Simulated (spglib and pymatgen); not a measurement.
Simulated powder pattern, Cu Kα, λ = 1.54184 Å (kinematic, ideal powder, no thermal factors, no anomalous dispersion; the 14 strongest lines at most, above 1 %, up to 2θ = 90°):

```csv
2θ (°),I/Imax (%)
10.02,16
27.40,100
27.67,90
28.38,68
39.02,33
39.16,25
39.44,24
39.64,33
40.54,25
40.66,25
48.36,12
48.88,13
49.02,12
50.56,14
```

**Question.** Pick the candidate that matches the pattern.
A. K2LaI5, Pnma (No. 62), a = 14.4879 Å, b = 9.9612 Å, c = 9.2249 Å, α = β = γ = 90.00°
B. La6Fe13Sn, I4/mcm (No. 140), a = b = 8.0944 Å, c = 24.3818 Å, α = β = γ = 90.00°
C. La2Rh2I, P6₃/mmc (No. 194), a = b = 4.3219 Å, c = 17.7199 Å, α = β = 90.00°, γ = 120.00°
D. La12Fe2I17, P-1 (No. 2), a = 9.8919 Å, b = 11.9819 Å, c = 12.1583 Å, α = 73.58°, β = 74.84°, γ = 67.24°

**Answer.** D, La12Fe2I17, P-1 (No. 2), a = 9.8919 Å, b = 11.9819 Å, c = 12.1583 Å, α = 73.58°, β = 74.84°, γ = 67.24°

Other candidates: La2Rh2I, DFT-relaxed, Materials Project mp-1206875; La6Fe13Sn, DFT-relaxed, Materials Project mp-1198430; K2LaI5, DFT-relaxed, Materials Project mp-1212017.

The structure is the DFT-relaxed one (GGA, GGA+U or r2SCAN) of Materials Project entry mp-570039. Analysis: spglib and pymatgen, 0.01 Å.
